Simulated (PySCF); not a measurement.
Gas-phase reaction: 2 AlHCl₂ + 4 O ⇌ Al₂O₂ + 2 HOCl + Cl₂

Method: PySCF energies plus ideal-gas RRHO corrections (1 bar). S°(298 K) at PBE0/def2-TZVP differs from the NASA 1993 table for Al₂O₂ (-11 J/mol/K); whether the harmonic model or the table's entry is off was not settled. † marks an energy on the PBE0/def2-TZVP geometry and frequencies; other levels use their own. MP2 freezes the core. Open shells (unrestricted): O (multiplicity 3, electronic degeneracy 9); the rest are closed-shell singlets. Spin-orbit splitting is ignored; it lowers the true energy and changes the entropy of O. AlHCl₂: computed as isolated molecules; such fragments, hydroxides, amides, oligomers or adducts are transient or little studied in the gas. MP2 isn't extrapolated to the basis-set limit; its ΔH°(298 K) is -612.3 kJ in def2-SVP and -830.6 kJ in def2-TZVPP. The harmonic model lacks anharmonicity and excited electronic states, which grow with temperature; levels with a mode under 35 cm⁻¹ are left out. Strong static correlation: Al₂O₂.

ΔH° and ΔS° at 298 K: BLYP/def2-TZVP† -904 kJ, -259 J/K; HF/def2-TZVP† 321 kJ, -259 J/K; MP2/def2-SVP† -612 kJ, -259 J/K; MP2/def2-TZVPP† -831 kJ, -259 J/K; PBE0/def2-TZVP -737 kJ, -259 J/K.

Task: With the heat capacities included, give log10 K (1 bar) at 500, 600, 1200, 1800, 2000 K from BLYP/def2-TZVP†, HF/def2-TZVP†, MP2/def2-SVP†, MP2/def2-TZVPP†, PBE0/def2-TZVP.

Result: 
```
T (K)  BLYP/def2-TZVP†  HF/def2-TZVP†  MP2/def2-SVP†  MP2/def2-TZVPP†  PBE0/def2-TZVP
-----  ---------------  -------------  -------------  ---------------  --------------
500               80.7          -47.3           50.2             73.0            63.2
600               64.8          -41.8           39.4             58.4            50.2
1200              24.7          -28.6           12.1             21.6            17.5
1800              11.2          -24.4            2.7              9.1             6.3
2000               8.4          -23.5            0.8              6.5             4.1
```
